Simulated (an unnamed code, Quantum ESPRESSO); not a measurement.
# Tuning the work function of Cu(111), part 2 of 8

Which overlayers raise and which lower the work function of Cu(111), and does electronegativity predict it?

Quantum ESPRESSO 7.5; plane-wave DFT, PBE, GBRV ultrasoft pseudopotentials; geometry by the unnamed code with PAW datasets.

So far. Step 2 (Geometry from the unnamed code, clean face):  Held were the atoms numbered 1, 2 and 3; the forces quoted are those on the free ones.

### Step 3. Ground state, clean face

Open boundaries by another road: assume_isolated = 'esm' with bc1, the slab centred on z = 0.

Level of this step: plane-wave DFT, PBE, GBRV ultrasoft pseudopotentials (Quantum ESPRESSO 7.5).

Contents of clean.esm.in:

```
&control
  prefix = 'clean.esm'
  outdir = './out'
  pseudo_dir = './pseudo'
  calculation = 'scf'
  tprnfor = .true.
/
&system
  ibrav = 0
  nat = 5
  ntyp = 1
  ecutwfc = 40
  ecutrho = 200
  occupations = 'smearing'
  smearing = 'mv'
  degauss = 0.02
  assume_isolated = 'esm'
  esm_bc = 'bc1'
/
&electrons
  conv_thr = 1e-07
  mixing_beta = 0.4
  electron_maxstep = 120
  mixing_mode = 'local-TF'
/
ATOMIC_SPECIES
  Cu  63.5460  cu_pbe_v1.2.uspp.F.UPF
CELL_PARAMETERS angstrom
  2.55265548011376 0.00000000002887 0.00000000000000
  1.27632774003188 2.21066449290251 0.00000000000000
  0.00000000000000 0.00000000000000 24.33693788710000
ATOMIC_POSITIONS crystal
  Cu  0.666666666667 0.666666666667 -0.171281570500
  Cu  0.000000000000 0.000000000000 -0.085640785300
  Cu  0.333333333333 0.333333333333 0.000000000000
  Cu  0.666666666667 0.666666666667 0.085640785300
  Cu  0.000000000000 0.000000000000 0.171281570500
K_POINTS automatic
  12 12 1 0 0 0
```

The run is started by

```sh
> OMP_NUM_THREADS=1 mpirun -n 4 pw.x -nk 4 -in clean.esm.in > clean.esm.out
```

Output:

```text
Program PWSCF v.7.5 starts
[citation notice left out]

     Parallel version (MPI & OpenMP), running on       4 processor cores
     Number of MPI processes:                 4
     Threads/MPI process:                     1

     MPI processes distributed on     1 nodes
[...]
Current dimensions of program PWSCF are:
     Max number of different atomic species (ntypx) = 10
     Max number of k-points (npk) =  40000
     Max angular momentum in pseudopotentials (lmaxx) =  4
     Message from routine setup:
     using ibrav=0 with symmetry is DISCOURAGED, use correct ibrav instead

     K-points division:     npool     =       4
     Subspace diagonalization in iterative solution of the eigenvalue problem:
     a serial algorithm will be used

     G-vector sticks info
     --------------------
     sticks:   dense  smooth     PW     G-vecs:    dense   smooth      PW
     Sum         313     253     85                44175    31685    6179

     Using Slab Decomposition

     bravais-lattice index     =            0
     lattice parameter (alat)  =       4.8238  a.u.
     unit-cell volume          =     926.7820 (a.u.)^3
     number of atoms/cell      =            5
     number of atomic types    =            1
     number of electrons       =        95.00
     number of Kohn-Sham states=           58
     kinetic-energy cutoff     =      40.0000  Ry
     charge density cutoff     =     200.0000  Ry
     scf convergence threshold =      1.0E-07
     mixing beta               =       0.4000
     number of iterations used =            8  local-TF  mixing
     Exchange-correlation= SLA  PW   PBE  PBE
                           (   1   4   3   4   0   0   0)

     Effective Screening Medium Method
     =================================
     Boundary Conditions: Vacuum-Slab-Vacuum
     total charge in unit cell        =   0.0000
     grid points for fit at edges     =        4

     celldm(1)=   4.823820  celldm(2)=   0.000000  celldm(3)=   0.000000
     celldm(4)=   0.000000  celldm(5)=   0.000000  celldm(6)=   0.000000

     crystal axes: (cart. coord. in units of alat)
               a(1) = (   1.000000   0.000000   0.000000 )
               a(2) = (   0.500000   0.866025   0.000000 )
               a(3) = (   0.000000   0.000000   9.533969 )

     reciprocal axes: (cart. coord. in units 2 pi/alat)
               b(1) = (  1.000000 -0.577350  0.000000 )
               b(2) = ( -0.000000  1.154701  0.000000 )
               b(3) = (  0.000000  0.000000  0.104888 )

     PseudoPot. # 1 for Cu read from file:
     ./pseudo/cu_pbe_v1.2.uspp.F.UPF
     Pseudo is Ultrasoft + core correction, Zval = 19.0
     Generated by new atomic code, or converted to UPF format
     Using radial grid of  867 points,  6 beta functions with:
                l(1) =   0
                l(2) =   0
                l(3) =   1
                l(4) =   1
                l(5) =   2
                l(6) =   2
     Q(r) pseudized with  8 coefficients,  rinner =    1.150   1.150   1.150
                                                       1.150   1.150

     atomic species   valence    mass     pseudopotential
     Cu               19.00    63.54600     Cu( 1.00)

     12 Sym. Ops., with inversion, found ( 6 have fractional translation)

   Cartesian axes

     site n.     atom                  positions (alat units)
         1        Cu     tau(   1) = (   1.0000000   0.5773503  -1.6329932  )
         2        Cu     tau(   2) = (   0.0000000   0.0000000  -0.8164966  )
         3        Cu     tau(   3) = (   0.5000000   0.2886751   0.0000000  )
         4        Cu     tau(   4) = (   1.0000000   0.5773503   0.8164966  )
         5        Cu     tau(   5) = (   0.0000000   0.0000000   1.6329932  )

     number of k points=    19  Marzari-Vanderbilt smearing, width (Ry)=  0.0200
                       cart. coord. in units 2pi/alat
        k(    1) = (   0.0000000   0.0000000   0.0000000), wk =   0.0138889
        k(    2) = (  -0.0000000   0.0962250   0.0000000), wk =   0.0833333
        k(    3) = (  -0.0000000   0.1924501   0.0000000), wk =   0.0833333
        k(    4) = (  -0.0000000   0.2886751   0.0000000), wk =   0.0833333
        k(    5) = (  -0.0000000   0.3849002   0.0000000), wk =   0.0833333
        k(    6) = (  -0.0000000   0.4811252   0.0000000), wk =   0.0833333
        k(    7) = (   0.0000000  -0.5773503   0.0000000), wk =   0.0416667
        k(    8) = (   0.0833333   0.1443376   0.0000000), wk =   0.0833333
        k(    9) = (   0.0833333   0.2405626   0.0000000), wk =   0.1666667
        k(   10) = (   0.0833333   0.3367877   0.0000000), wk =   0.1666667
[...]
k(   19) = (   0.3333333  -0.5773503   0.0000000), wk =   0.0277778

     Dense  grid:    44175 G-vectors     FFT dimensions: (  24,  24, 216)

     Smooth grid:    31685 G-vectors     FFT dimensions: (  24,  24, 192)

     Initial potential from superposition of free atoms

     starting charge      90.0000, renormalised to      95.0000

     negative rho (up, down):  1.698E-04 0.000E+00
     Starting wfcs are   65 randomized atomic wfcs

     Self-consistent Calculation

     iteration #  1     ecut=    40.00 Ry     beta= 0.40
     Davidson diagonalization with overlap
     c_bands:  4 eigenvalues not converged
     c_bands:  3 eigenvalues not converged
     c_bands:  5 eigenvalues not converged
     c_bands:  3 eigenvalues not converged
     ethr =  1.00E-02,  avg # of iterations = 10.8

     negative rho (up, down):  3.269E-02 0.000E+00

     total energy              =   -2015.11634676 Ry
     estimated scf accuracy    <      34.21840154 Ry

     iteration #  2     ecut=    40.00 Ry     beta= 0.40
[...]
negative rho (up, down):  2.523E-02 0.000E+00

[...]
total energy              =   -2018.11188923 Ry
     estimated scf accuracy    <       0.98703999 Ry

     iteration #  3     ecut=    40.00 Ry     beta= 0.40
[...]
negative rho (up, down):  1.919E-02 0.000E+00

[...]
total energy              =   -2018.74882397 Ry
     estimated scf accuracy    <       0.29955485 Ry

     iteration #  4     ecut=    40.00 Ry     beta= 0.40
[...]
c_bands:  3 eigenvalues not converged
[...]
iteration # 11     ecut=    40.00 Ry     beta= 0.40
[...]
negative rho (up, down):  5.344E-04 0.000E+00

[...]
total energy              =   -2018.84071469 Ry
     estimated scf accuracy    <       0.00011505 Ry

     iteration # 12     ecut=    40.00 Ry     beta= 0.40
[...]
c_bands:  1 eigenvalues not converged
[...]
negative rho (up, down):  3.652E-04 0.000E+00

[...]
total energy              =   -2018.84096115 Ry
     estimated scf accuracy    <       0.00022359 Ry

     iteration # 13     ecut=    40.00 Ry     beta= 0.40
[...]
negative rho (up, down):  2.470E-04 0.000E+00

[...]
total energy              =   -2018.84100608 Ry
     estimated scf accuracy    <       0.00006946 Ry

     iteration # 14     ecut=    40.00 Ry     beta= 0.40
[...]
negative rho (up, down):  1.099E-04 0.000E+00

[...]
total energy              =   -2018.84081142 Ry
     estimated scf accuracy    <       0.00001927 Ry

     iteration # 15     ecut=    40.00 Ry     beta= 0.40
[...]
negative rho (up, down):  9.024E-05 0.000E+00

[...]
total energy              =   -2018.84085304 Ry
     estimated scf accuracy    <       0.00005488 Ry

     iteration # 16     ecut=    40.00 Ry     beta= 0.40
[...]
negative rho (up, down):  7.906E-05 0.000E+00

[...]
total energy              =   -2018.84084963 Ry
     estimated scf accuracy    <       0.00001222 Ry

     iteration # 17     ecut=    40.00 Ry     beta= 0.40
[...]
negative rho (up, down):  8.077E-05 0.000E+00

[...]
total energy              =   -2018.84083553 Ry
     estimated scf accuracy    <       0.00000043 Ry

     iteration # 18     ecut=    40.00 Ry     beta= 0.40
[...]
negative rho (up, down):  7.801E-05 0.000E+00

[...]
total energy              =   -2018.84084254 Ry
     estimated scf accuracy    <       0.00000072 Ry

     iteration # 19     ecut=    40.00 Ry     beta= 0.40
[...]
negative rho (up, down):  8.246E-05 0.000E+00

[...]
total energy              =   -2018.84084232 Ry
     estimated scf accuracy    <       0.00000033 Ry

     iteration # 20     ecut=    40.00 Ry     beta= 0.40
[...]
negative rho (up, down):  8.156E-05 0.000E+00

[...]
End of self-consistent calculation

          k = 0.0000 0.0000 0.0000 (  3921 PWs)   bands (ev):

  -117.3123-117.3117-117.2714-117.0284-117.0284 -74.7327 -74.6995 -74.6619
   -74.6619 -74.6613 -74.6613 -74.6544 -74.6017 -74.6017 -74.3967 -74.3967
   -74.3967 -74.3967 -74.3809 -74.3809 -13.8883 -13.0168 -11.6722 -10.4120
    -9.8996  -7.8784  -7.8588  -7.7553  -7.7553  -7.6900  -7.6659  -7.6659
    -7.6624  -7.6624  -7.4213  -7.4213  -7.3981  -7.3981  -7.3302  -6.9105
    -6.9105  -6.8569  -6.8569  -6.6421  -6.6421  -6.4135  -6.4135  -6.3232
    -6.3232  -5.7711  -5.0945  -0.6434  -0.2237   0.1831   1.5120   1.7434
     3.9316   4.2225

          k =-0.0000 0.0962 0.0000 (  3935 PWs)   bands (ev):

  -117.3117-117.3111-117.2708-117.0278-117.0278 -74.7310 -74.6991 -74.6683
   -74.6675 -74.6634 -74.6627 -74.6534 -74.6070 -74.6031 -74.4023 -74.4023
   -74.3981 -74.3981 -74.3803 -74.3803 -13.6647 -12.7998 -11.4677 -10.2271
    -9.7485  -7.9816  -7.9421  -7.8145  -7.7296  -7.6998  -7.6820  -7.6713
    -7.6069  -7.5879  -7.4960  -7.4387  -7.4083  -7.3621  -7.3239  -6.9784
    -6.9649  -6.8379  -6.8269  -6.7024  -6.6421  -6.6334  -6.4143  -6.3385
    -6.3198  -5.3129  -4.5168  -0.4630  -0.0129   0.3630   1.7033   1.9432
     4.1418   4.4094

          k =-0.0000 0.1925 0.0000 (  3921 PWs)   bands (ev):

  -117.3098-117.3093-117.2692-117.0261-117.0261 -74.7264 -74.6981 -74.6841
   -74.6827 -74.6674 -74.6666 -74.6538 -74.6212 -74.6068 -74.4175 -74.4175
   -74.4020 -74.4020 -74.3788 -74.3788 -13.0108 -12.1720 -10.8937  -9.7325
    -9.3523  -8.2432  -8.1077  -8.0052  -7.9622  -7.7815  -7.6832  -7.5857
    -7.5306  -7.5279  -7.4388  -7.4096  -7.3725  -7.2562  -7.1564  -7.1208
    -7.0271  -6.9672  -6.8940  -6.8168  -6.6447  -6.5847  -6.4178  -6.3109
    -5.8867  -4.5058  -3.3603   0.0684   0.6198   0.9220   2.2922   2.5434
     4.7702   4.9720

          k =-0.0000 0.2887 0.0000 (  3952 PWs)   bands (ev):

  -117.3073-117.3070-117.2670-117.0237-117.0237 -74.7224 -74.7043 -74.7020
   -74.6970 -74.6729 -74.6719 -74.6560 -74.6395 -74.6119 -74.4381 -74.4381
   -74.4073 -74.4073 -74.3767 -74.3767 -11.9928 -11.2297 -10.1286  -9.2132
    -8.9319  -8.5556  -8.2848  -8.1676  -8.1026  -7.8813  -7.6811  -7.6365
    -7.5037  -7.4974  -7.3780  -7.3460  -7.2568  -7.1572  -7.0576  -7.0299
    -6.8550  -6.8388  -6.7592  -6.6874  -6.6234  -6.4222  -6.3518  -6.2989
    -5.2915  -3.5263  -1.9183   0.9355   1.6699   1.8996   3.2897   3.5327
     5.6117   5.8374

          k =-0.0000 0.3849 0.0000 (  3958 PWs)   bands (ev):

  -117.3048-117.3046-117.2647-117.0213-117.0213 -74.7325 -74.7247 -74.7067
   -74.6968 -74.6784 -74.6772 -74.6614 -74.6538 -74.6170 -74.4587 -74.4587
   -74.4125 -74.4125 -74.3746 -74.3746 -10.8004 -10.2514  -9.6015  -9.0874
    -8.8727  -8.7638  -8.4943  -8.2362  -7.9419  -7.8961  -7.6833  -7.5959
    -7.5729  -7.3055  -7.2923  -7.0730  -6.9843  -6.9450  -6.7412  -6.6683
    -6.6299  -6.5768  -6.5476  -6.4661  -6.4254  -6.3666  -6.2730  -5.9607
    -4.4384  -2.3659  -0.2786   1.8604   2.4743   3.1146   3.2630   3.6776
     4.6296   4.8909

          k =-0.0000 0.4811 0.0000 (  3962 PWs)   bands (ev):

  -117.3030-117.3028-117.2631-117.0196-117.0196 -74.7464 -74.7399 -74.7084
   -74.6924 -74.6824 -74.6811 -74.6701 -74.6589 -74.6207 -74.4737 -74.4737
   -74.4164 -74.4164 -74.3731 -74.3731  -9.9153  -9.6625  -9.4638  -9.1126
    -9.0166  -8.8768  -8.6860  -8.3126  -7.9257  -7.7762  -7.6452  -7.5506
    -7.5164  -7.3357  -6.9589  -6.9001  -6.6842  -6.5600  -6.4365  -6.4230
    -6.3920  -6.3635  -6.2720  -6.1505  -6.1411  -6.0704  -5.5542  -4.8910
    -3.3642  -1.7554  -0.0847   0.5933   1.3156   2.1756   3.4727   4.1606
     5.0499   5.1117

[...]
the Fermi energy is    -4.7757 ev

!    total energy              =   -2018.84085178 Ry
     estimated scf accuracy    <       0.00000002 Ry
     smearing contrib. (-TS)   =      -0.00011473 Ry
     internal energy E=F+TS    =   -2018.84073705 Ry

     The total energy is F=E-TS. E is the sum of the following terms:
     one-electron contribution =   35008.63739249 Ry
     hartree contribution      =  -17519.25893111 Ry
     xc contribution           =    -193.97398287 Ry
     ewald contribution        =  -19314.24521556 Ry

     convergence has been achieved in  20 iterations

     negative rho (up, down):  8.156E-05 0.000E+00

     Forces acting on atoms (cartesian axes, Ry/au):

     atom    1 type  1   force =     0.00000000    0.00000000   -0.00061866
     atom    2 type  1   force =    -0.00000000   -0.00000000   -0.00030453
     atom    3 type  1   force =     0.00000000   -0.00000000    0.00000000
     atom    4 type  1   force =     0.00000000   -0.00000000    0.00030453
     atom    5 type  1   force =    -0.00000000   -0.00000000    0.00061866

     Total force =     0.000975     Total SCF correction =     0.000247
     SCF correction compared to forces is large: reduce conv_thr to get better values

[...]
=------------------------------------------------------------------------------=
   JOB DONE.
=------------------------------------------------------------------------------=
[...]
```

This step gave:

```
free energy                                                    : -27467.7291 eV
Fermi energy                                                   : -4.776 eV
vacuum line at the lower end of the cell, over the Fermi level : 4.776 eV
vacuum line at the upper end of the cell, over the Fermi level : 4.776 eV
```

Electrostatic potential energy of an electron; zero at the Fermi level. Potential energy, planar mean against z:

| z (Å) | potential energy, planar mean (eV) |
| --- | --- |
| -12.0 | 4.78 |
| -11.5 | 4.78 |
| -11.0 | 4.78 |
| -10.5 | 4.78 |
| -10.0 | 4.78 |
| -9.5 | 4.78 |
| -9.0 | 4.78 |
| -8.5 | 4.78 |
| -8.0 | 4.77 |
| -7.5 | 4.77 |
| -7.0 | 4.75 |
| -6.5 | 4.67 |
| -6.0 | 4.40 |
| -5.5 | 3.40 |
| -5.0 | -0.313 |
| -4.5 | -15.7 |
| -4.0 | -21.4 |
| -3.5 | -3.45 |
| -3.0 | -0.469 |
| -2.5 | -12.3 |
| -2.0 | -23.5 |
| -1.5 | -5.94 |
| -1.0 | -0.0358 |
| -0.5 | -8.65 |
| 0.0 | -24.2 |
| 0.5 | -8.65 |
| 1.0 | -0.0358 |
| 1.5 | -5.94 |
| 2.0 | -23.5 |
| 2.5 | -12.3 |
| 3.0 | -0.469 |
| 3.5 | -3.45 |
| 4.0 | -21.4 |
| 4.5 | -15.7 |
| 5.0 | -0.313 |
| 5.5 | 3.40 |
| 6.0 | 4.40 |
| 6.5 | 4.67 |
| 7.0 | 4.75 |
| 7.5 | 4.77 |
| 8.0 | 4.77 |
| 8.5 | 4.78 |
| 9.0 | 4.78 |
| 9.5 | 4.78 |
| 10.0 | 4.78 |
| 10.5 | 4.78 |
| 11.0 | 4.78 |
| 11.5 | 4.78 |
| 12.0 | 4.78 |

The vacuum levels are read from the outermost 0.7 Å of the cell on either side.

The run needed 20 iterations to bring the estimated error under 1e-07 Ry; the largest force on any atom, held or free, is 0.02 eV/Å.

Inside the slab this potential holds the local part of the pseudopotentials, which can be repulsive at the nuclei; only its value in the vacuum has a meaning of its own.

[end of part 2 of 8]

[Logs are printed without paths, hosts, clocks, repeated set-up lines and the standing remarks that a program may print on its own settings, such as how far it seeks lower states.]

[Hosts, paths, dates, database ids (printed as entryN), source tags and the programs' standing remarks are cut or masked in the printed files.]

[Maps of the electrostatic potential energy from the unnamed code leave out the sawtooth potential of an applied field or a dipole correction, so their vacuum need not be flat; planar profiles and work functions include it.]
